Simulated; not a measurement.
Unnamed-code run on Li (Im-3m, 1 atom in the cell): self-consistent single point.

Computed with PBEsol, default PAW files made with PBE (plane waves; the unnamed code).

The change in words: lattice scaled by 0.98; kpoints.mp_grid.grid: 13 13 13 → 7 7 7; scf.occupations.width: 0.1 eV → 0.05 eV. Reference geometry:
```xyz
1
Lattice="-1.7502 1.7502 1.7502 1.7502 -1.7502 1.7502 1.7502 1.7502 -1.7502" Properties=species:S:1:pos:R:3 pbc="T T T"
Li     0.0000     0.0000     0.0000
```

Reference input (self-consistent single point, DFT, PBEsol, plane waves, default PAW files made with PBE): basis.ecutwfc = 420 eV; kpoints.mp_grid.grid = 13 13 13; hamiltonian.xc = pbesol; hamiltonian.pseudopotentials = {kind: paw} (the program's default PAW files); scf.occupations.method = gaussian; scf.occupations.width = 0.1 eV. This run's input differs from it in these lines:

Input for the unnamed code:
```diff
@@ -3,5 +3,5 @@
   lattice:
-    - [-1.750235, 1.750235, 1.750235]
-    - [1.750235, -1.750235, 1.750235]
-    - [1.750235, 1.750235, -1.750235]
+    - [-1.715230, 1.715230, 1.715230]
+    - [1.715230, -1.715230, 1.715230]
+    - [1.715230, 1.715230, -1.715230]
   atoms:
@@ -11,3 +11,3 @@
 kpoints:
-  mp_grid: { grid: [13, 13, 13] }
+  mp_grid: { grid: [7, 7, 7] }
 hamiltonian:
@@ -16,3 +16,3 @@
 scf:
-  occupations: { method: gaussian, width: 0.1 }
+  occupations: { method: gaussian, width: 0.05 }
 output:
```

The program printed (abridged):

```
SCF iter   1: F=—  HF=-202.999485 eV  |F-HF|=—  |Δ(HF+E_count)|=         —  Δρ=1.41e-3  dr2=1.28e-4  ethr=1.77e-3  ⟨swp⟩=4.0  Hψ=926  notcnv=0
all-band conjugate gradients solve this SCF's bands
preconditioner: auto → none
SCF iter   2: F=—  HF=-202.999005 eV  |F-HF|=—  |Δ(HF+E_count)|=   4.81e-4  Δρ=5.41e-4  dr2=1.81e-5  ethr=4.26e-6  ⟨swp⟩=2.2  Hψ=309  notcnv=0
   [... lines left out ...]
SCF iter   4: F=-202.998918 eV  HF=-202.998918 eV  |F-HF|=5.66e-10  |Δ(HF+E_count)|=   5.85e-6  Δρ=1.54e-6  dr2=3.02e-10  ethr=1.22e-9  ⟨swp⟩=2.2  Hψ=142  notcnv=0  defer=1
iter 5 did not close the SCF: its close was put off for the readings that it lacked (scf_convergence_deferred on its scf_iter line)
SCF iter   5: F=-202.998918 eV  HF=-202.998918 eV  |F-HF|=5.68e-14  |Δ(HF+E_count)|=  6.08e-10  Δρ=3.30e-8  dr2=5.21e-14  ethr=1.01e-11  ⟨swp⟩=2.4  Hψ=142  notcnv=0  defer=1
SCF iter   6: F=-202.998918 eV  HF=-202.998918 eV  |F-HF|=5.68e-14  |Δ(HF+E_count)|=    0.00e0  Δρ=4.37e-9  dr2=9.50e-16  ethr=1.00e-12  ⟨swp⟩=1.9  Hψ=373  notcnv=0
SCF 1 converged in 6 iterations: F = -202.998918 eV  dr2 = 9.50e-16
Free energy (F): -202.998918 eV
Internal energy: -202.997418 eV  (E = F + TS)
E sigma→0 (E₀):  -202.998168 eV
Entropy (-TS):   -0.001499 eV (-1.499 meV/atom)
Fermi energy:    1.011270 eV
--- Forces (eV/Å), atoms counted from 1 ---
  atom   1  Li     0.00000000     0.00000000     0.00000000
--- Stress (GPa, compression-positive) ---
        0.056281      -0.000000       0.000000
       -0.000000       0.056281       0.000000
        0.000000      -0.000000       0.056281
  P = ⅓ Tr σ = 0.0563 GPa (0.563 kbar)
  The stress holds the Pulay correction. Without it, at fixed plane waves, as pw.x and ABINIT print it: P = 0.0526 GPa
```

The run converged in 6 iterations. Against the reference run the free energy falls by 2.1 meV/atom and the pressure goes from -0.74 to 0.06 GPa.

The starting cell has typed, rounded lattice constants, without a prior relaxation at this level. Its lattice was rescaled by up to half a per cent. For this run, on top of that: lattice scaled by 0.98. The unnamed code's pressure includes its estimate of the finite-basis (Pulay) stress.
